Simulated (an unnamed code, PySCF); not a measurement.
Gas-phase reaction (SMILES): COB(C)C → CB(C)[O] + [CH3] (CH3); the C-O bond at the site shown breaks (other sites are not compared here).

Each molecule is optimised on its own at B3LYP-D3(BJ)/def2-TZVP (unnamed code), one conformer each, not searched for the lowest. Valence correlation only, unless marked. UHF or UKS for open shells. Spin-orbit coupling is left out. No relativistic terms. Basis-set limits of correlation are two-point, X^-3; Hartree-Fock from the larger set. Thermal terms are rigid-rotor harmonic-oscillator values from B3LYP-D3(BJ) frequencies (unnamed code or PySCF) at 298.15 K and 1 atm. 1 Eh = 627.5095 kcal/mol.

```json
[
 {"species": "COB(C)C", "E, CCSD(T)/CBS(cc-pVTZ,cc-pVQZ) (unnamed code) (Eh)": "-219.58883", "E, PBE0-D4/def2-TZVPD (unnamed code + dftd4) (Eh)": "-219.68950", "H - E (Eh)": "0.12836"},
 {"species": "CB(C)[O]", "E, CCSD(T)/CBS(cc-pVTZ,cc-pVQZ) (unnamed code) (Eh)": "-179.67306", "E, PBE0-D4/def2-TZVPD (unnamed code + dftd4) (Eh)": "-179.76042", "H - E (Eh)": "0.08566"},
 {"species": "[CH3] (CH3)", "E, CCSD(T)/CBS(cc-pVTZ,cc-pVQZ) (unnamed code) (Eh)": "-39.77878", "E, PBE0-D4/def2-TZVPD (unnamed code + dftd4) (Eh)": "-39.79966", "H - E (Eh)": "0.03371"}
]
```

Work out ΔE and ΔH at 298.15 K at the first level, then ΔH at the second.


1. ΔE = [(-179.67306) + (-39.77878)] - [(-219.58883)] = 0.13699 Eh = 86.0 kcal/mol at CCSD(T)/CBS(cc-pVTZ,cc-pVQZ).
2. The terms H - E add up to -0.00899 Eh, so ΔH = (0.13699 + (-0.00899))×627.5095 = 80.3 kcal/mol.
3. At PBE0-D4/def2-TZVPD the same steps give ΔE = 81.2 and ΔH = 75.6 kcal/mol, a shift of -4.7 from the first level.
4. These values are not checked against measurement here, since the tables used lack a sound gas-phase enthalpy of formation for at least one species.
